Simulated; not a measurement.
# What HfGeO3 (built on the sites of a database entry of TiPbO3) distorts into

Which phase does HfGeO3 (built on the sites of a database entry of TiPbO3) fall into along its unstable mode, and how much energy does it gain?

Calculated with an electronic-structure code; DFT PBEsol, scalar-relativistic, plane waves, PAW.

The structure was built from a prototype and need not be the compound's stable phase.

**1. The structure**

The structure is cubic, space group Pm-3m (No. 221). The conventional cell has a = 4.065 Å, b = 4.065 Å, c = 4.065 Å, α = 90.00°, β = 90.00°, γ = 90.00°. Nearest to Hf lie 6 O at 2.03 Å. Nearest to Ge lie 12 O at 2.87 Å. O has 2 Hf at 2.03 Å nearest. Farther neighbours and most contacts between anions are not listed.

**2. Phonons on a q mesh**

The cell comes from relaxations at this level that are not shown. Stability and thermal properties need the whole zone. Linear response on a 2×2×2 q mesh gives force constants as far as a supercell of that size would, and the tensors from the zone-centre run are typed in so that the long-range dipole term is interpolated apart.

Input file input.yaml:

```yaml
crystal:
  lattice:
    - [4.0652779879, 0.0, 0.0]
    - [0.0, 4.0652779879, 0.0]
    - [0.0, 0.0, 4.0652779879]
  atoms:
    - { symbol: Hf, position: [0.5, 0.5, 0.5] }
    - { symbol: Ge, position: [0.0, 0.0, 0.0] }
    - { symbol: O, position: [0.0, 0.5, 0.5] }
    - { symbol: O, position: [0.5, 0.0, 0.5] }
    - { symbol: O, position: [0.5, 0.5, 0.0] }
kpoints:
  mp_grid: { grid: [6, 6, 6] }
hamiltonian:
  xc: pbesol
scf:
  occupations: { method: fixed }
output:
  eigenvalues: true
phonons:
  method: dfpt
  qmesh: [2, 2, 2]
  temperatures: { t_max: 1000, t_step: 50 }
  qpath:
    path:
      - [[0.0, 0.0, 0.0], [0.0, 0.5, 0.0], [0.5, 0.5, 0.0], [0.0, 0.0, 0.0], [0.5, 0.5, 0.5], [0.0, 0.5, 0.0]]
      - [[0.5, 0.5, 0.5], [0.5, 0.5, 0.0]]
    npoints: 10
  non_analytic_term:
    high_frequency_dielectric_tensor: [[8.3579, 0.0, 0.0], [0.0, 8.3579, 0.0], [0.0, 0.0, 8.3579]]
    born_effective_charges:
      - { species: Hf, tensor: [[5.5765, 0.0, 0.0], [0.0, 5.5765, 0.0], [0.0, 0.0, 5.5765]] }
      - { species: Ge, tensor: [[4.5159, 0.0, 0.0], [0.0, 4.5159, 0.0], [0.0, 0.0, 4.5159]] }
      - { species: O, tensor: [[-4.7441, 0.0, 0.0], [0.0, -2.6742, 0.0], [0.0, 0.0, -2.6742]] }
      - { species: O, tensor: [[-2.6742, 0.0, 0.0], [0.0, -4.7441, 0.0], [0.0, 0.0, -2.6742]] }
      - { species: O, tensor: [[-2.6742, 0.0, 0.0], [0.0, -2.6742, 0.0], [0.0, 0.0, -4.7441]] }
    source: "zone-centre run at this cell"
```

On the command line:

```console
$ dft run input.yaml --threads 4 --pin off --max-ram 7168MiB --backend cpu --events-out ev --progress --plain --runs-dir out
```

Numbers of over 12 decimals in the logs are rounded to 6 here.

Log:

```text
Engine: dft, aarch64-unknown-linux-gnu
Pseudopotentials: kind: paw
Pseudopotential: Hf, paw, valence charge 26, recommended cutoff 420 eV (normal), Hf.paw
Pseudopotential: Ge, paw, valence charge 14, recommended cutoff 420 eV (normal), Ge.paw
Pseudopotential: O, paw, valence charge 6, recommended cutoff 420 eV (normal), O.paw
Functional definition: PBEsol
  exchange = pbesol_x
  correlation = pbesol_c
Crystal: 5 atoms, lattice volume = 67.185 Å³
Basis set: ecut = 420 eV, 1357 PW (Γ), exchange–correlation on 60×60×60 points (8 copies of the dense FFT grid, shifted against one another)
Bands: 35, of which v1, the nominal top of the filled ones, is band 29 counted from 1 (28 counted from 0)
Symmetry: 48 space group operations
k-points: 20 of 216
Non-local potential: Hf, projectors of the file, l = 0: 3, l = 1: 2, l = 2: 2, l = 3: 3
Non-local potential: Ge, projectors of the file, l = 0: 2, l = 1: 2, l = 2: 3, l = 3: 1
Non-local potential: O, projectors of the file, l = 0: 2, l = 1: 2, l = 2: 1
PAW form: soft (Blöchl's): semilocal exchange-correlation on the pseudo side does not see the compensation charge
PAW frozen core: Hf, regenerated for the run's functional, and the local potential with it (the file was generated under x = pbe(κ = 0.804, μ = 0.219515), c = pbe(β = 0.066725))
PAW frozen core: Ge, regenerated for the run's functional, and the local potential with it (the file was generated under x = pbe(κ = 0.804, μ = 0.219515), c = pbe(β = 0.066725))
PAW frozen core: O, regenerated for the run's functional, and the local potential with it (the file was generated under x = pbe(κ = 0.804, μ = 0.219515), c = pbe(β = 0.066725))
PAW one-centre angular grid: Hf, 590 points (default); XC on 64 Gauss nodes
PAW one-centre angular grid: Ge, 590 points (default); XC on 64 Gauss nodes
PAW one-centre angular grid: O, 110 points (default); XC on 64 Gauss nodes
Initial density: superposition of atomic densities (neutral atoms: chi_scale 0, normalization atom), corrected by the library's trained network
Initial wavefunctions: pseudopotential atomic-orbital guess
Functional: x = pbesol(κ = 0.804, μ = 0.123457), c = pbesol(β = 0.046)
SCF iter   1: F=—  HF=-21537.120588 eV  |F-HF|=—  |Δ(HF+E_count)|=         —  Δρ=1.34e-2  dr2=1.13e-1  ethr=1.77e-3  ⟨swp⟩=4.0  Hψ=2144  notcnv=0  defer=55
preconditioner: auto → Resta (q_TF=auto, 2.662 Å⁻¹)  ε∞=4.8  [insulator: Δε(μ)=1.440 eV  Ē_g=17.462 eV  n_scr=18 (ndim 8)  ℏωp=33.9 eV  f_vac=0.008  ε∞_Penn≈4.8]
SCF iter   2: F=—  HF=-21537.092047 eV  |F-HF|=—  |Δ(HF+E_count)|=   2.85e-2  Δρ=3.60e-3  dr2=1.91e-2  ethr=1.95e-4  ⟨swp⟩=2.0  Hψ=1102  notcnv=0  defer=70
SCF iter   3: F=—  HF=-21537.087493 eV  |F-HF|=—  |Δ(HF+E_count)|=   4.55e-3  Δρ=2.12e-3  dr2=6.07e-3  ethr=3.30e-5  ⟨swp⟩=2.3  Hψ=866  notcnv=0  defer=72
SCF iter   4: F=—  HF=-21537.085410 eV  |F-HF|=—  |Δ(HF+E_count)|=   2.08e-3  Δρ=5.32e-4  dr2=1.38e-4  ethr=1.05e-5  ⟨swp⟩=2.8  Hψ=1163  notcnv=0  defer=71
SCF iter   5: F=—  HF=-21537.085297 eV  |F-HF|=—  |Δ(HF+E_count)|=   1.12e-4  Δρ=1.98e-4  dr2=1.42e-5  ethr=2.38e-7  ⟨swp⟩=2.0  Hψ=1202  notcnv=0  defer=62
SCF iter   6: F=—  HF=-21537.085311 eV  |F-HF|=—  |Δ(HF+E_count)|=   1.38e-5  Δρ=9.08e-5  dr2=3.87e-6  ethr=2.45e-8  ⟨swp⟩=2.0  Hψ=1224  notcnv=0  defer=28
SCF iter   7: F=—  HF=-21537.085307 eV  |F-HF|=—  |Δ(HF+E_count)|=   4.41e-6  Δρ=2.60e-5  dr2=3.05e-7  ethr=6.67e-9  ⟨swp⟩=2.0  Hψ=1199  notcnv=0  defer=28
SCF iter   8: F=—  HF=-21537.085307 eV  |F-HF|=—  |Δ(HF+E_count)|=   1.95e-7  Δρ=8.00e-6  dr2=3.13e-8  ethr=5.26e-10  ⟨swp⟩=2.0  Hψ=1191  notcnv=0  defer=28
SCF iter   9: F=—  HF=-21537.085307 eV  |F-HF|=—  |Δ(HF+E_count)|=   2.56e-8  Δρ=1.64e-6  dr2=1.47e-9  ethr=5.40e-11  ⟨swp⟩=2.0  Hψ=1183  notcnv=0  defer=28
SCF iter  10: F=—  HF=-21537.085307 eV  |F-HF|=—  |Δ(HF+E_count)|=   2.04e-9  Δρ=4.71e-7  dr2=1.49e-10  ethr=2.53e-12  ⟨swp⟩=2.0  Hψ=1185  notcnv=0  defer=28
SCF iter  11: F=—  HF=-21537.085307 eV  |F-HF|=—  |Δ(HF+E_count)|=  6.55e-11  Δρ=2.53e-7  dr2=3.19e-11  ethr=1.00e-12  ⟨swp⟩=2.5  Hψ=1166  notcnv=0  defer=28
SCF iter  12: F=-21537.085307 eV  HF=-21537.085307 eV  |F-HF|=3.64e-12  |Δ(HF+E_count)|=  3.64e-12  Δρ=1.13e-7  dr2=7.42e-12  ethr=1.00e-12  ⟨swp⟩=10.2  Hψ=3507  notcnv=0
SCF 1 converged in 12 iterations: F = -21537.085307 eV  dr2 = 7.42e-12
  greatest PAW one-centre occupation: 0.999 electrons in one spin orbital (limit 2), on the Hf atom at site 0 (counted from 0), in its partial waves of l = 0
NSCF: frozen V_eff on 20 k-points
NSCF: frozen V_eff on 64 k-points
DFPT response loops at q = (0, 0, 0) (fractional): preconditioner auto → Resta (q_TF=auto, 2.662 Å⁻¹)  ε∞=6.4 (no band partly filled); β = 1.00, the filter's whole step (`scf.mixing.beta` (0.50) is not read by the response loops at its default; to damp them type it under 1.00, their step now; it binds the ground state too); Broyden in place of MSR1
NSCF: frozen V_eff on 128 k-points
DFPT response loops at q = (0, 0, -0.5) (fractional): mixed as the last ones told, above
NSCF: frozen V_eff on 128 k-points
DFPT response loops at q = (0, -0.5, -0.5) (fractional): mixed as the last ones told, above
NSCF: frozen V_eff on 128 k-points
DFPT response loops at q = (-0.5, -0.5, -0.5) (fractional): mixed as the last ones told, above
SCF converged after 12 iterations
Free energy (F): -21537.085307 eV
Harris-Foulkes:  -21537.085307 eV  (|F-HF|=3.64e-12)
Internal energy: -21537.085307 eV  (E = F + TS)
E sigma→0 (E₀):  -21537.085307 eV
Fermi energy:    9.991545 eV
--- Per-component energies (eV) ---
  E_band       = -235.681358
  E_kinetic    = 1051.481883
  E_local      = -9439.925973  (includes V_loc(G=0)·N_el)
  E_nonlocal   = -678.545209
  E_hartree    = 4213.320150
  E_xc         = -589.093276
  E_vxc        = -608.001072  (∫ρ·V_xc dr)
  E_paw        = -9236.309584  (= ΣΔE_a)
  E_vpaw       = 1012.660924  (= ΣTr[D̂ρ^β])
  E_aug_tail   = 0.007872  (compensation charges beyond the density's cutoff)
  E_ewald      = -6860.296062
  E_core_change = 2.274892  (= ΣΔE_core)
  E_smearing   = -0.000000  (= −TS)
  E_closure    = 0.000000  (closes the sum)
  Σ components = -21537.085307   (vs F -21537.085307, Δ=0.00e0)
--- Band table (eV; the first three rows and the last of 20) ---
  k-point 0: bands = [... 25 lower, 9.0336, 9.6767, 9.6767, 9.6767, 14.3249, 14.3249, 14.3249, 14.6373, ... 2 higher]
  k-point 1: bands = [... 25 lower, 8.9211, 8.9827, 9.6272, 9.6272, 13.7781, 14.3077, 14.3077, 14.3747, ... 2 higher]
  k-point 2: bands = [... 25 lower, 8.7085, 9.0509, 9.6176, 9.6176, 12.3232, 13.9620, 13.9620, 14.4788, ... 2 higher]
  k-point 19: bands = [... 25 lower, 5.9140, 9.9915, 9.9915, 9.9915, 14.2939, 14.2939, 14.2939, 18.5466, ... 2 higher]
--- Phonons (Γ-DFPT): 4 representative perturbations + reference (Σ response iterations 14) ---
  ASR residual: 8.190e-5 → 0.000e0 eV/Å²; symmetrization residual: 4.897e-6 eV/Å²
  ASR residual per site (eV/Å²): 7.33e-7 1.81e-5 8.19e-5 8.19e-5 8.19e-5
  Γ frequencies (cm⁻¹): -235.41 -235.41 -235.41 -156.25 -156.25 -156.25 0.00 0.00 0.00 135.22 135.22 135.22 634.88 634.88 634.88
--- Phonons (arbitrary-q DFPT): 4 irreducible q on the 2×2×2 mesh ---
  q = [0.0000, 0.0000, 0.0000] (star 1, of the zone-centre solve; hermiticity 4.50e-7, symmetrization 3.29e-12): -235.41 -235.41 -235.41 -156.25 -156.25 -156.25 -0.00 -0.00 -0.00 135.22 135.22 135.22 634.88 634.88 634.88
  q = [0.0000, 0.0000, -0.5000] (star 3, 9 solved perturbations in 504 linear systems a pass and spin channel, the states on 64 of 216 k-point pairs; hermiticity 3.24e-7, symmetrization 1.38e-12): -167.67 -167.67 -139.79 -139.79 -123.68 84.78 84.78 122.36 164.63 174.74 174.74 306.74 632.35 632.35 822.26
  q = [0.0000, -0.5000, -0.5000] (star 3, 9 solved perturbations in 504 linear systems a pass and spin channel, the states on 64 of 216 k-point pairs; hermiticity 8.97e-8, symmetrization 2.85e-13): -268.75 -209.87 -209.87 -100.45 77.50 136.33 136.33 147.60 147.60 255.93 255.93 328.74 630.05 704.53 869.91
  q = [-0.5000, -0.5000, -0.5000] (star 1, 4 solved perturbations in 184 linear systems a pass and spin channel, the states on 64 of 216 k-point pairs; hermiticity 2.30e-7, symmetrization 2.24e-12): -265.55 -265.55 -265.55 -170.47 -170.47 -170.47 215.42 215.42 215.42 300.83 300.83 300.83 696.71 696.71 900.21
  sum rule: each row above includes the acoustic sum rule's correction from the zone centre's row sums; it moved no ω² by more than (1.18 cm⁻¹)²
  mesh force constants: q→R imaginary residual 8.76e-18; ASR residual 8.190e-5 → 0.000e0 eV/Å²; symmetrization residual 5.329e-14 eV/Å²
  interpolated dispersion: 63 rows × 15 modes
  density of states and harmonic sums: on the 16×16×16 q-mesh, interpolated from the force constants of a 2×2×2 supercell (with the dipole–dipole term of supplied tensors)
  largest difference from the sums on the solved wave vectors: F 5.54e-3 eV, S 1.38e-5 and C_V 1.15e-5 eV/K
  zero-point energy: 0.209887 eV/cell   skipped modes (ω ≤ 0): 875, of them read as no rigid motion or as one in doubt: 872 (5.294e0 modes/cell left out, lowest -268.75 cm⁻¹)   left out of the sums: 3.53e-1 of the cell's modes: C_V's classical limit lies that fraction below 3 k_B per atom; for a crystal, a wire or a layer, F and S can be off by more, and a phonons.interpolated_qmesh denser along its periods is the remedy for the sampling
```

Run time: 2 min. Hardware: 4 threads of Arm Neoverse V1, shared host; peak memory 0.79 GiB.

In the SCF lines HF is the Harris–Foulkes energy and dr2 the Hartree energy of the density residual, in eV; the loop may stop once dr2 is under the threshold and the program's other checks hold. Hψ counts applications of the Hamiltonian.

Numbers from this step:

```yaml
gap_on_the_k_mesh: 1.454 eV
volume_per_atom: 13.44 Å³
sum_rule_residual_before_enforcement: 8.19e-5 eV/Å²
lowest_frequency_on_the_path: -268.7 cm⁻¹
point_group: m-3m
highest_frequency_on_the_path_or_at_a_solved_wavevector: 900.2 cm⁻¹
highest_optical_mode_at_the_zone_centre_no_lo_to_term: 634.9 cm⁻¹
lowest_optical_zone_centre_mode: -235.4 cm⁻¹
lowest_mode_on_the_q_mesh_acoustic_modes_at_gamma_apart: -268.8 cm⁻¹
```

Frequencies (cm⁻¹) solved at each irreducible wavevector; negative means imaginary. Frequencies by wavevector, by row:

```
q in reciprocal lattice units  star  mode 1  mode 2  mode 3  mode 4  mode 13  mode 14  mode 15
                        0 0 0     1  -235.4  -235.4  -235.4  -156.2    634.9    634.9    634.9
                     0 0 -0.5     3  -167.7  -167.7  -139.8  -139.8    632.4    632.4    822.3
                  0 -0.5 -0.5     3  -268.8  -209.9  -209.9  -100.5      630    704.5    869.9
               -0.5 -0.5 -0.5     1  -265.6  -265.6  -265.6  -170.5    696.7    696.7    900.2
```

Interpolated from a 2×2×2 q mesh, rough between the solved points, with the LO-TO term (at Γ the limit along the path; where Γ stands inside the path, tables give the limit on arrival). Phonon branches along the path, in cm⁻¹:

```
    point  branch 1  branch 2  branch 3  branch 4  branch 12  branch 13  branch 14  branch 15
        Γ      -235      -235      -156      -156        280        635        635        726
  halfway      -210      -210      -141      -127        293        634        634        774
        X      -168      -168      -140      -140        307        632        632        822
  halfway      -230      -184      -181      -142        322        631        678        838
        M      -269      -210      -210      -100        329        630        704        870
  halfway      -230      -182      -182      -143        312        633        668        796
        Γ      -235      -235      -156      -156        280        635        635        726
  halfway      -216      -216      -201      -133        316        668        668        815
        R      -266      -266      -266      -170        301        697        697        900
  halfway      -227      -226      -191      -159        320        667        682        853
        X      -168      -168      -140      -140        307        632        632        822
jump to R      -266      -266      -266      -170        301        697        697        900
  halfway      -267      -227      -227      -150        315        671        701        880
        M      -269      -210      -210      -100        329        630        704        870
```

Symmetry leaves 4 wavevectors to solve. The lowest mode among them, the acoustic zeros apart, lies at q = (0, -0.5, -0.5) and is imaginary, 268.8i cm⁻¹, so the energy falls along it.

**3. The mode frozen in, largest atomic shift 0 Å**

The mode followed lies at q = (-0.5, -0.5, -0.5) with frequency 265.6i cm⁻¹ and is 3-fold degenerate, one of the unstable modes though not the softest. At small amplitude the distorted cell has space group no. 140 by a symmetry search on the positions. The undistorted cell that holds it gives the zero of energy on the same k mesh.

System of this step: HfGeO3 (built on the sites of a database entry of TiPbO3). It takes space group Pm-3m (No. 221, cubic). Conventional cell: a = 4.065 Å, b = 4.065 Å, c = 4.065 Å, α = 90.00°, β = 90.00°, γ = 90.00°. Nearest to Hf lie 6 O at 2.03 Å. Nearest to Ge lie 12 O at 2.87 Å. Nearest to O lie 2 Hf at 2.03 Å. Farther neighbours and most contacts between anions are not listed.

Input file input.yaml:

```yaml
crystal:
  lattice:
    - [4.0652779879, 4.0652779879, 0.0]
    - [4.0652779879, 0.0, 4.0652779879]
    - [4.0652779879, 0.0, -4.0652779879]
  atoms:
    - { symbol: Hf, position: [0.5, 0.25, 0.75] }
    - { symbol: Hf, position: [0.5, 0.75, 0.25] }
    - { symbol: Ge, position: [0.0, 0.5, 0.5] }
    - { symbol: Ge, position: [0.0, 0.0, 0.0] }
    - { symbol: O, position: [0.5, 0.0, 0.5] }
    - { symbol: O, position: [0.5, 0.5, 0.0] }
    - { symbol: O, position: [0.0, 0.0, 0.5] }
    - { symbol: O, position: [0.0, 0.5, 0.0] }
    - { symbol: O, position: [0.5, 0.5, 0.5] }
    - { symbol: O, position: [0.5, 0.0, 0.0] }
kpoints:
  mp_grid: { grid: [6, 6, 6] }
hamiltonian:
  xc: pbesol
scf:
  occupations: { method: gaussian, width: 0.02 }
output:
  forces: true
  stress: true
  eigenvalues: true
```

Log:

```text
[...]
Crystal: 10 atoms, lattice volume = 134.370 Å³
Basis set: ecut = 420 eV, 2685 PW (Γ), exchange–correlation on 80×80×80 points (8 copies of the dense FFT grid, shifted against one another)
Bands: 70, of which v1, the nominal top of the filled ones, is band 58 counted from 1 (57 counted from 0)
Symmetry: 96 space group operations
[...]
k-points: 16 of 216
[...]
k-point 0: bands = [... 54 lower, 9.6763, 9.9913, 9.9913, 9.9913, 14.2939, 14.2939, 14.2939, 14.3249, ... 5 higher]
  k-point 1: bands = [... 54 lower, 9.4249, 9.8594, 9.8594, 9.9199, 13.7062, 13.9068, 14.1813, 14.1813, ... 5 higher]
  k-point 2: bands = [... 54 lower, 9.2542, 9.5158, 9.5158, 9.7315, 12.5959, 12.6895, 14.0053, 14.0053, ... 5 higher]
  k-point 15: bands = [... 54 lower, 9.2436, 9.3666, 9.4552, 9.7494, 12.0435, 12.9584, 12.9974, 13.4952, ... 5 higher]
[key lines of the parts left out:]
SCF converged after 9 iterations
Free energy (F): -43074.171446 eV
Fermi energy:    10.718164 eV
P = ⅓ Tr σ = -0.0065 GPa (-0.065 kbar)
```

It took 3.2 s on 4 threads; peak memory 0.6 GiB; 12 s of CPU time.

Numbers from this step:

| Quantity | Value |
| --- | --- |
| pressure | -0.006522 GPa |
| energy from the undistorted cell | 0 meV/atom |

At this level the gap is 1.45 eV on the k-mesh of the self-consistent run, which can miss the band edges.

**4. The mode frozen in, largest atomic shift 0.6 Å**

The atoms are moved along the unstable eigenvector, the largest shift by 0.6 Å, with the cell fixed.

input.yaml: that of step 3 with these lines changed.

```diff
@@ -10,8 +10,8 @@
     - { symbol: Ge, position: [0.0, 0.0, 0.0] }
-    - { symbol: O, position: [0.5, 0.0, 0.5] }
-    - { symbol: O, position: [0.5, 0.5, 0.0] }
+    - { symbol: O, position: [0.5, 0.0737956914, 0.4262043086] }
+    - { symbol: O, position: [0.5, 0.4262043086, 0.0737956914] }
     - { symbol: O, position: [0.0, 0.0, 0.5] }
     - { symbol: O, position: [0.0, 0.5, 0.0] }
-    - { symbol: O, position: [0.5, 0.5, 0.5] }
-    - { symbol: O, position: [0.5, 0.0, 0.0] }
+    - { symbol: O, position: [0.5, 0.5737956914, 0.5737956914] }
+    - { symbol: O, position: [0.5, -0.0737956914, -0.0737956914] }
 kpoints:
```

Log:

```text
[...]
Crystal: 10 atoms, lattice volume = 134.370 Å³
Basis set: ecut = 420 eV, 2685 PW (Γ), exchange–correlation on 80×80×80 points (8 copies of the dense FFT grid, shifted against one another)
Bands: 70, of which v1, the nominal top of the filled ones, is band 58 counted from 1 (57 counted from 0)
Symmetry: 16 space group operations
[...]
k-points: 30 of 216
[...]
k-point 0: bands = [... 54 lower, 9.5733, 9.6160, 9.6160, 9.9269, 13.8797, 13.8797, 14.6290, 14.7464, ... 5 higher]
  k-point 1: bands = [... 54 lower, 9.4666, 9.5172, 9.6338, 9.8447, 13.8061, 13.9982, 14.3224, 14.5193, ... 5 higher]
  k-point 2: bands = [... 54 lower, 9.3029, 9.3972, 9.6661, 9.6898, 13.1664, 13.2210, 14.2163, 14.3325, ... 5 higher]
  k-point 29: bands = [... 54 lower, 8.9062, 9.6231, 9.6231, 10.4205, 13.7226, 13.7226, 13.8117, 13.8458, ... 5 higher]
[key lines of the parts left out:]
SCF converged after 9 iterations
Free energy (F): -43075.454823 eV
Fermi energy:    11.102932 eV
P = ⅓ Tr σ = -7.6797 GPa (-76.797 kbar)
```

It took 5.2 s on 4 threads; peak memory 0.66 GiB.

Numbers from this step:

```yaml
pressure: -7.680 GPa
gap_on_the_k_mesh: 1.365 eV
energy_from_the_undistorted_cell: -128.3 meV/atom
```

The energy, extrapolated to zero smearing, is -128.34 meV/atom against the undistorted cell.

The run ends at a pressure of -7.68 GPa, with forces up to 0.034 eV/Å.

**5. Energy along the mode, all amplitudes (two of the runs are shown above)**

An imaginary frequency means negative curvature, so the energy should fall and then rise again as anharmonic terms take over.

Numbers from this step:

| Quantity | Value |
| --- | --- |
| depth at the lowest point sampled | 128.3 meV/atom |
| largest atomic shift at that point | 0.6 Å |

Energy from the parent against largest atomic shift:

```
largest atomic shift (Å)  energy from the parent (meV/atom)
                   0.000                                  0
                   0.040                              -1.32
                   0.080                              -5.22
                   0.140                              -15.5
                   0.220                              -35.6
                   0.320                              -66.8
                   0.450                               -106
                   0.600                               -128
```

Displacement at unit largest shift by atom:

```
atom  x (Å)  y (Å)  z (Å)  size
 Hf1   0.00   0.00   0.00  0.00
 Hf2   0.00   0.00   0.00  0.00
 Ge3   0.00   0.00   0.00  0.00
 Ge4   0.00   0.00   0.00  0.00
  O5   0.00   0.00   1.00  1.00
  O6   0.00   0.00  -1.00  1.00
  O7   0.00   0.00   0.00  0.00
  O8   0.00   0.00   0.00  0.00
  O9   1.00   0.00   0.00  1.00
 O10  -1.00   0.00   0.00  1.00
```

The lowest of the steps tried is the last one, at 0.6 Å, 128 meV/atom below the parent; the bottom of the well need not coincide with a step.

(Part 1 of 2 ends here.)

[Logs are printed without paths, hosts, clocks, repeated set-up lines and the standing remarks that a program may print on its own settings, such as how far it seeks lower states.]

[Hosts, paths, dates, database ids (printed as entryN), source tags and the programs' standing remarks are cut or masked in the printed files.]
